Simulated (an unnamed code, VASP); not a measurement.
# HfCoN2 in two plane-wave programs

Aim: how closely do two programs agree when they are given the same cell, functional and k mesh? The cell is invented: As first built, before any earlier steps moved the atoms (in the runner's words): it takes the HfTiN2 structure with some of its atoms replaced by other elements, volume scaled by an estimate. It may not be a known or stable phase. The cell is taken from a series of VASP runs on this material, whose earlier steps may have relaxed, scaled or displaced it; both programs get it as it stands.

Main program and level: unnamed code; plane waves, with VASP 6.6.1 beside it; relaxation of cell and atoms at LDA, DFT+U.

## (1) Set-up

It takes space group C2/m (No. 12, monoclinic). The conventional cell has a = 5.561 Å, b = 3.216 Å, c = 5.222 Å, α = 90.00°, β = 110.62°, γ = 90.00°. Nearest to Hf lie 6 N at 2.22 Å. Nearest to Co lie 6 N at 2.21 to 2.23 Å. Nearest to N lie 3 Co at 2.21 to 2.23 Å and 3 Hf at 2.22 Å. As first built, before any earlier steps moved the atoms (in the runner's words): sites of the HfTiN2 structure (space group 166) filled with other elements, volume scaled by an estimate. Farther neighbours and most contacts between anions are not listed. That group holds within 0.01 Å; judged at 0.001 Å it is Cm (No. 8).

Structure file:

```
Hf Co N
1.0
     2.78071   -1.60790    0.00000
     2.78071    1.60790    0.00000
    -1.83915    0.00000    4.88701
Hf Co N
1 1 2
Direct
  0.00048 0.00048 0.00219
  0.49999 0.49999 0.50278
  0.25172 0.25172 0.75371
  0.74881 0.74881 0.25026
```

## (2) the unnamed code: relaxation of cell and atoms, LDA, DFT+U

The unnamed code runs on its default PAW (the set named soft_2) files.

The relaxed volume is the usual yardstick between codes: its relative difference is about their pressure difference at one cell divided by the bulk modulus.

Contents of input.yaml:

```yaml
crystal:
  lattice:
    - [2.78071117, -1.60790166, 0.0]
    - [2.78071117, 1.60790166, 0.0]
    - [-1.83914586, 0.0, 4.8870054]
  atoms:
    - { symbol: Hf, position: [0.000479358, 0.000479358, 0.002185028] }
    - { symbol: Co, position: [0.499993847, 0.499993847, 0.502777266], spin: 2.0 }
    - { symbol: "N", position: [0.251718369, 0.251718369, 0.753706287] }
    - { symbol: "N", position: [0.748805649, 0.748805649, 0.250260419] }
hamiltonian:
  xc: lda
  pseudopotentials: { kind: paw }
  hubbard:
    sites:
      - { species: Hf, l: d, u_eff: 7.0 }
      - { species: Co, l: d, u_eff: 6.2 }
magnetization:
  spin_polarized: true
kpoints:
  mp_grid: { grid: [7, 7, 4] }
scf:
  occupations: { method: fermi_dirac, width: 0.05 }
relax:
  f_tol: 0.01
  max_steps: 60
  cell: { stress_tol: 0.05 }
output:
  forces: true
  stress: true
```

Started as:

```console
> dft run input.yaml --threads 4 --pin off --max-ram 9216MiB --backend cpu --events-out ev --progress --plain --runs-dir out
```

Numbers of over 12 decimals in the logs are rounded to 6 here.

The program printed:

```text
Hf: projections on atomic orbitals take those of the free atom [Kr 4d10] 4f14 5s2 5p6 5d2 6s2, of charge +0.00 (hamiltonian.pseudopotentials.projection_atoms); the dataset's partial waves leave at most 4.9e-5 of an orbital's norm unspanned inside its sphere
Co: projections on atomic orbitals take those of the free atom [Ne] 3s2 3p6 3d7 4s2, of charge +0.00 (hamiltonian.pseudopotentials.projection_atoms); the dataset's partial waves leave at most 1.4e-6 of an orbital's norm unspanned inside its sphere
N: projections on atomic orbitals take those of the free atom [He] 2s2 2p3, of charge +0.00 (hamiltonian.pseudopotentials.projection_atoms); the dataset's partial waves leave at most 9.3e-9 of an orbital's norm unspanned inside its sphere
Engine: dft, aarch64-unknown-linux-gnu
Pseudopotentials: kind: paw
Pseudopotential: Hf, paw, valence charge 26, recommended cutoff 420 eV (normal), Hf.paw
Pseudopotential: Co, paw, valence charge 17, recommended cutoff 420 eV (normal), Co.paw
Pseudopotential: N, paw, valence charge 5, recommended cutoff 420 eV (normal), N.paw
Functional definition: SPW92
  exchange = slater_x
  correlation = pw_c
Crystal: 4 atoms, lattice volume = 43.701 Å³
Basis set: ecut = 420 eV, 881 PW (Γ)
Bands: 33, of which v1, the nominal top of the filled ones, is band 27 counted from 1 (26 counted from 0)
Symmetry: 2 space group operations
Space group: Cm (ITA 8), of the structure as read, at distance tolerance 3.5e-5 Å
Magnetic group: BNS 8.32 (UNI 39), of the structure as read, at distance tolerance 3.5e-5 Å
k-points: 60 of 196 (time reversal used)
Non-local potential: Hf, projectors of the file, l = 0: 3, l = 1: 2, l = 2: 2, l = 3: 3
Non-local potential: Co, projectors of the file, l = 0: 3, l = 1: 2, l = 2: 3, l = 3: 1
Non-local potential: N, projectors of the file, l = 0: 2, l = 1: 2, l = 2: 1
PAW form: soft (Blöchl's): semilocal exchange-correlation on the pseudo side does not see the compensation charge
PAW frozen core: Hf, regenerated for the run's functional, and the local potential with it (the file was generated under x = pbe(κ = 0.804, μ = 0.219515), c = pbe(β = 0.066725))
PAW frozen core: Co, regenerated for the run's functional, and the local potential with it (the file was generated under x = pbe(κ = 0.804, μ = 0.219515), c = pbe(β = 0.066725))
PAW frozen core: N, regenerated for the run's functional, and the local potential with it (the file was generated under x = pbe(κ = 0.804, μ = 0.219515), c = pbe(β = 0.066725))
PAW one-centre angular grid: Hf, 590 points (default); XC on 64 Gauss nodes
PAW one-centre angular grid: Co, 590 points (default); XC on 64 Gauss nodes
PAW one-centre angular grid: N, 110 points (default); XC on 64 Gauss nodes
Initial density: superposition of atomic densities (chi_scale 0.1, normalization cell, long waves kept (reshape's long-wave potential 0.05 eV rms))
Starting moments: Σ|m| = 2 μB on 1 of 4 sites
Initial wavefunctions: pseudopotential atomic-orbital guess
Functional: x = slater, c = lda
SCF iter   1: F=—  HF=-21279.996366 eV  |F-HF|=—  |Δ(HF+E_count)|=         —  Δρ=1.14e-1 (↑6.00e-2 ↓1.14e-1)  dr2=4.93e0  dr2_m=2.25e0  M=3.000 μB ∫|m|=3.093 μB  β_m=1.00  ethr=3.10e-3  ⟨swp⟩=5.2  Hψ=12868  notcnv=0
preconditioner: auto → Kerker (q_TF=auto, 2.817 Å⁻¹)  [metal: Δε(μ)=0.001 eV  Ē_g=16.499 eV  σ=0.050 eV  W_gap=0.01  n_scr=16 (ndim 8)  ℏωp=36.8 eV  f_vac=0.000  D(μ)=3.25/eV (n_scr^D=28)]
spin=Collinear: Kerker preconditioning applied to the charge; magnetization (m = ρ↑ − ρ↓) channel mixes plain (no charge-response kernel on spin).
SCF iter   2: F=—  HF=-21279.836231 eV  |F-HF|=—  |Δ(HF+E_count)|=   1.60e-1  Δρ=3.03e-2 (↑3.03e-2 ↓2.82e-2)  dr2=1.80e0  dr2_m=1.28e-2  M=3.000 μB ∫|m|=3.086 μB  β_m=0.30  ethr=3.10e-3  ⟨swp⟩=2.3  Hψ=7475  notcnv=0  defer=111
SCF iter   3: F=—  HF=-21279.925275 eV  |F-HF|=—  |Δ(HF+E_count)|=   8.90e-2  Δρ=2.18e-2 (↑1.62e-2 ↓2.18e-2)  dr2=5.63e-1  dr2_m=3.67e-2  M=2.978 μB ∫|m|=3.044 μB  β_m=0.30  ethr=3.10e-3  ⟨swp⟩=2.0  Hψ=5246  notcnv=0  defer=144
SCF iter   4: F=—  HF=-21280.060952 eV  |F-HF|=—  |Δ(HF+E_count)|=   1.36e-1  Δρ=1.60e-2 (↑1.04e-2 ↓1.60e-2)  dr2=8.38e-2  dr2_m=5.70e-2  M=2.883 μB ∫|m|=2.955 μB  β_m=0.30  ethr=1.06e-3  ⟨swp⟩=2.5  Hψ=6145  notcnv=0  defer=155
SCF iter   5: F=—  HF=-21280.222737 eV  |F-HF|=—  |Δ(HF+E_count)|=   1.62e-1  Δρ=1.84e-2 (↑9.02e-3 ↓1.84e-2)  dr2=4.40e-2  dr2_m=6.86e-2  M=2.795 μB ∫|m|=2.870 μB  β_m=0.30  ethr=1.58e-4  ⟨swp⟩=2.4  Hψ=7703  notcnv=0  defer=158
SCF iter   6: F=—  HF=-21280.368520 eV  |F-HF|=—  |Δ(HF+E_count)|=   1.46e-1  Δρ=2.16e-2 (↑8.03e-3 ↓2.16e-2)  dr2=4.28e-2  dr2_m=7.10e-2  M=2.755 μB ∫|m|=2.832 μB  β_m=0.30  ethr=8.30e-5  ⟨swp⟩=2.0  Hψ=4251  notcnv=0  defer=157
SCF iter   7: F=—  HF=-21280.565456 eV  |F-HF|=—  |Δ(HF+E_count)|=   1.97e-1  Δρ=2.62e-2 (↑5.91e-3 ↓2.62e-2)  dr2=6.63e-2  dr2_m=7.93e-2  M=2.764 μB ∫|m|=2.835 μB  β_m=1.00  ethr=8.08e-5  ⟨swp⟩=2.0  Hψ=4210  notcnv=0  defer=157
SCF iter   8: F=—  HF=-21280.791047 eV  |F-HF|=—  |Δ(HF+E_count)|=   2.26e-1  Δρ=1.16e-2 (↑8.96e-3 ↓1.16e-2)  dr2=5.32e-2  dr2_m=3.19e-3  M=2.792 μB ∫|m|=2.847 μB  β_m=1.00  ethr=8.08e-5  ⟨swp⟩=2.0  Hψ=8128  notcnv=0  defer=158
[...]
spin=Collinear: Resta preconditioning applied to the charge; magnetization (m = ρ↑ − ρ↓) channel mixes plain (no charge-response kernel on spin).
SCF iter   2: F=-21281.553394 eV  HF=-21281.553394 eV  |F-HF|=1.82e-11  |Δ(HF+E_count)|=   6.41e-9  Δρ=2.11e-7 (↑1.40e-7 ↓2.11e-7)  dr2=3.65e-11  dr2_m=1.69e-12  M=3.000 μB ∫|m|=3.017 μB  ethr=1.00e-12  ⟨swp⟩=4.8  Hψ=23322  notcnv=0
SCF 1 converged in 2 iterations: F = -21281.553394 eV  dr2 = 3.65e-11
iter 1 solved again at ethr=1.00e-12 eV; its pass at ethr=1.89e-6 eV (dr2=3.60e-11 eV) is discarded
SCF iter   1: F=—  HF=-21281.553394 eV  |F-HF|=—  |Δ(HF+E_count)|=         —  Δρ=2.10e-7 (↑1.39e-7 ↓2.10e-7)  dr2=3.60e-11  dr2_m=1.69e-12  M=3.000 μB ∫|m|=3.017 μB  ethr=1.00e-12  ⟨swp⟩=1.0  Hψ=30960  notcnv=0
spin=Collinear: Resta preconditioning applied to the charge; magnetization (m = ρ↑ − ρ↓) channel mixes plain (no charge-response kernel on spin).
SCF iter   2: F=—  HF=-21281.553394 eV  |F-HF|=—  |Δ(HF+E_count)|=   1.67e-7  Δρ=1.10e-5 (↑8.65e-6 ↓1.10e-5)  dr2=1.04e-7  dr2_m=5.66e-9  M=3.000 μB ∫|m|=3.017 μB  ethr=1.89e-6  ⟨swp⟩=1.0  Hψ=21562  notcnv=0
SCF iter   3: F=-21281.553394 eV  HF=-21281.553394 eV  |F-HF|=1.30e-9  |Δ(HF+E_count)|=   1.65e-7  Δρ=1.00e-6 (↑9.90e-7 ↓1.00e-6)  dr2=1.80e-9  dr2_m=6.64e-11  M=3.000 μB ∫|m|=3.017 μB  ethr=1.89e-10  ⟨swp⟩=1.0  Hψ=13965  notcnv=0
iter 1 solved again at ethr=1.00e-12 eV; its pass at ethr=1.89e-6 eV (dr2=3.60e-11 eV) is discarded
SCF iter   1: F=—  HF=-21281.553394 eV  |F-HF|=—  |Δ(HF+E_count)|=         —  Δρ=2.10e-7 (↑1.39e-7 ↓2.10e-7)  dr2=3.60e-11  dr2_m=1.69e-12  M=3.000 μB ∫|m|=3.017 μB  ethr=1.00e-12  ⟨swp⟩=1.0  Hψ=30960  notcnv=0
spin=Collinear: Resta preconditioning applied to the charge; magnetization (m = ρ↑ − ρ↓) channel mixes plain (no charge-response kernel on spin).
SCF iter   2: F=—  HF=-21281.521462 eV  |F-HF|=—  |Δ(HF+E_count)|=   3.19e-2  Δρ=4.95e-3 (↑4.20e-3 ↓4.95e-3)  dr2=2.46e-2  dr2_m=8.68e-4  M=3.000 μB ∫|m|=3.016 μB  ethr=1.89e-6  ⟨swp⟩=1.9  Hψ=36585  notcnv=0
SCF iter   3: F=—  HF=-21281.514574 eV  |F-HF|=—  |Δ(HF+E_count)|=   6.89e-3  Δρ=1.60e-3 (↑1.60e-3 ↓1.25e-3)  dr2=1.56e-3  dr2_m=4.06e-5  M=3.000 μB ∫|m|=3.015 μB  ethr=1.89e-6  ⟨swp⟩=1.3  Hψ=20605  notcnv=0
SCF iter   4: F=—  HF=-21281.513631 eV  |F-HF|=—  |Δ(HF+E_count)|=   9.42e-4  Δρ=2.44e-4 (↑1.80e-4 ↓2.44e-4)  dr2=5.71e-5  dr2_m=1.95e-6  M=3.000 μB ∫|m|=3.014 μB  ethr=1.89e-6  ⟨swp⟩=1.0  Hψ=19634  notcnv=0
a single-point calculation of the run's input, under the relaxation's own `scf.mixing.negative_modes` where the relaxation goes by `scf.lower_state_search: light` itself or types `scf.max_iter`, was made at the relaxed geometry, from the density of the relaxation's final state, in 9 SCF iterations in all. It converged +0.0 meV from the relaxation's final energy, with moments (0.02, 2.56, 0.13, 0.13 Bohr magnetons, atom by atom), which does not count as lower, and the relaxation's result stands. No further magnetic order was relaxed to its end, and one can end lower (see `relax.adjacent_minimum`). [rest of the remark cut]
SCF converged after 5 iterations
Magnetization: 3.0000 μB (28.0000 up, 25.0000 down)
Absolute magnetization: 3.0154 μB (∫|ρ↑−ρ↓|, with the PAW one-centre terms)
Spin contamination: 0.0064 ħ² per cell (⟨S²⟩ above its minimum at these occupations)
Per-site moments (μB) at R_I (Å): [(0.022321, 0.903360), (2.562027, 0.922374), (0.129716, 0.903360), (0.129716, 0.903360)]
Free energy (F): -21281.553394 eV
Harris-Foulkes:  -21281.553394 eV  (|F-HF|=7.28e-12)
Internal energy: -21281.553394 eV  (E = F + TS)
E sigma→0 (E₀):  -21281.553394 eV
Entropy (-TS):   -0.000000 eV (-0.000 meV/atom)
Fermi energy:    18.431633 eV
--- Per-component energies (eV) ---
  E_band       = -215.882343
  E_kinetic    = 1127.145701
  E_local      = -8441.317674  (includes V_loc(G=0)·N_el)
  E_nonlocal   = -668.463647
  E_hartree    = 3759.440221
  E_xc         = -571.182597
  E_vxc        = -619.315857  (∫ρ·V_xc dr)
  E_hubbard    = 7.349469  (on-site DFT+U / exact-exchange correction)
  E_vhub       = -16.243874  (the Hubbard potential's part of the band-sum identity)
  E_paw        = -8376.702825  (= ΣΔE_a)
  E_vpaw       = 883.432524  (= ΣTr[D̂ρ^β])
  E_aug_tail   = 0.000224  (compensation charges beyond the density's cutoff)
  E_ewald      = -8120.857848
  E_core_change = 3.035581  (= ΣΔE_core)
  E_smearing   = -0.000000  (= −TS)
  E_closure    = -0.000000  (closes the sum)
  Σ components = -21281.553394   (vs F -21281.553394, Δ=0.00e0)
--- Forces (eV/Å), atoms counted from 1 ---
  atom   1  Hf    -0.00000091     0.00000008    -0.00000310
  atom   2  Co     0.00000051     0.00000018     0.00000182
  atom   3  N      0.00035200     0.00021584     0.00001680
  atom   4  N     -0.00035160    -0.00021608    -0.00001411
  max |Σ_I F_I| component: 1.41e-6 eV/Å
--- Stress (GPa, compression-positive) ---
        0.005994      -0.001899      -0.007536
       -0.001893      -0.003766      -0.004511
       -0.007538      -0.004513      -0.000182
  P = ⅓ Tr σ = 0.0007 GPa (0.007 kbar)
--- Band table (eV; the first three rows and the last of 198) ---
  k-point 0 ↑: bands = [... 23 lower, 14.9950, 15.0758, 17.0116, 17.0123, 17.1446, 21.3331, 21.9870, 22.1034, ... 2 higher]
  k-point 1 ↑: bands = [... 23 lower, 14.6193, 14.6676, 16.0154, 17.4104, 17.4507, 21.6804, 21.9084, 22.0231, ... 2 higher]
  k-point 2 ↑: bands = [... 23 lower, 14.3125, 14.3430, 14.5805, 17.7320, 17.8069, 21.3415, 21.8228, 21.9349, ... 2 higher]
  k-point 98 ↓: bands = [... 23 lower, 15.3216, 15.8332, 19.6539, 20.6575, 21.0466, 21.9640, 23.7170, 24.0107, ... 2 higher]
--- Relaxed structure (16 steps of the walk, 15 accepted, 4 SCFs on fresh bases) ---
  F+E_penalty+E_count = -21281.55339395 eV   max|allowed force component| = 3.520e-4 eV/Å   (the final SCF, on the basis selected at the relaxed cell)
  cell:  # Å, volume = 43.6459 Å³
    - [2.765517, -1.608160, 0.00682788]
    - [2.755641, 1.591081, -0.00390932]
    - [-1.823266, -0.010669, 4.941065]
  atoms:
    - { symbol: Hf, position: [0.000249341, 0.00024934, 0.00223228] }
    - { symbol: Co, position: [0.500249, 0.500249, 0.502232] }
    - { symbol: N, position: [0.257418, 0.251703, 0.762258] }
    - { symbol: N, position: [0.743080, 0.748796, 0.242206] }
```

It took 14 min on 4 threads of Arm Neoverse N1, shared host; peak memory 1.2 GiB; 41 min of CPU time.

[end of part 1 of 2]

[Lines on the potential files, build, host, timing and source positions are cut from VASP's logs without a mark.]

[Logs are printed without paths, hosts, clocks, repeated set-up lines and the standing remarks that a program may print on its own settings, such as how far it seeks lower states.]

[Hosts, paths, dates, database ids (printed as entryN), source tags and the programs' standing remarks are cut or masked in the printed files.]
